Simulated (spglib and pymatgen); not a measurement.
```
La3GaBr3
1.0
    6.13658     0.00000     0.00000
    0.00000     6.13658     0.00000
    0.00000     0.00000     6.13658
La Ga Br
3 1 3
Cartesian
  0.00000   3.06829   3.06829
  3.06829   0.00000   3.06829
  3.06829   3.06829   0.00000
  3.06829   3.06829   3.06829
  0.00000   0.00000   3.06829
  3.06829   0.00000   0.00000
  0.00000   3.06829   0.00000
```

Question: Give the reciprocal lattice vectors (with 2π) and the volume of the Brillouin zone.

Answer: rows in 1/Å:
```
1.0239  0.0000  0.0000
0.0000  1.0239  0.0000
0.0000  0.0000  1.0239
```

Zone volume 1.073 Å⁻³.

Question: How many irreducible k-points remain of a Γ-centred 8×8×8 mesh, with time reversal?

Answer: 35 of 512.

Question: Give a standard band path and its points in this reciprocal basis.

Answer: One answer among several that fit: the path of Hinuma et al. (seekpath, lattice type cP2): Γ–X, X–M, M–Γ, Γ–R, R–X, R–M.

```json
[
 {"point": "Γ", "k1": "0.0000", "k2": "0.0000", "k3": "0.0000"},
 {"point": "X", "k1": "0.0000", "k2": "0.5000", "k3": "0.0000"},
 {"point": "M", "k1": "0.5000", "k2": "0.5000", "k3": "0.0000"},
 {"point": "R", "k1": "0.5000", "k2": "0.5000", "k3": "0.5000"}
]
```

Coordinates from mp-30207 of the Materials Project (computed, not measured). Analysis: spglib and pymatgen, 0.01 Å.
